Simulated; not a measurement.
Spin states of BH3(SMe2), started from a rough parent molecule geometry. Each multiplicity (1, 3) was relaxed separately from this start (or a copy with other small noise):

```xyz
13

B      1.3336     0.3654     1.0170
H      2.0187    -0.5819     1.3230
H      1.6876     0.8448     0.0358
H      1.1587     1.1001     1.9351
C     -0.0933    -1.4320    -0.8116
S     -0.4243    -0.3995     0.6919
C     -1.2596     0.9965    -0.1417
H      0.4491    -0.8139    -1.5165
H     -1.0559    -1.7158    -1.2334
H      0.4726    -2.2587    -0.5007
H     -0.6213     1.4386    -0.8930
H     -1.4183     1.7385     0.6515
H     -2.2477     0.7177    -0.5573
```

Charge 0. Energies are electronic, without zero-point terms. Runs at multiplicity 5 are not shown (unconverged, doubtful or too high), so this orders the listed states alone. The multiplicity alone is fixed; the spatial state is the one that the search reached.

Results with r2SCAN/def2-TZVP (unrestricted):

| state | ΔE (kcal/mol) | <S²> | point group | bonding | Hessian |
|---|---|---|---|---|---|
| singlet | 0.0 | 0.00 | Cs | same bonds, four-coordinate with largest angles of 115° and 115° | minimum |
| triplet | 67.1 | 2.01 | C1 | complex of CH6BS + CH3 (closest contact H···H 2.9 Å) | minimum of the loosely bound pieces |

- singlet: distances B1–H2 1.209 Å, B1–H3 1.211 Å, B1–H4 1.209 Å, B1–S6 1.930 Å; angles at B1 103, 103, 105, 114, 115, 115°.
- triplet: distances B1–H2 1.209 Å, B1–H3 1.245 Å, B1–H4 1.203 Å, B1–S6 1.849 Å; angles at B1 99, 107, 108, 109, 111, 120°.

triplet: Which piece holds the spin is not read from the run.
triplet: Distances between the pieces and their soft modes are only loosely converged.
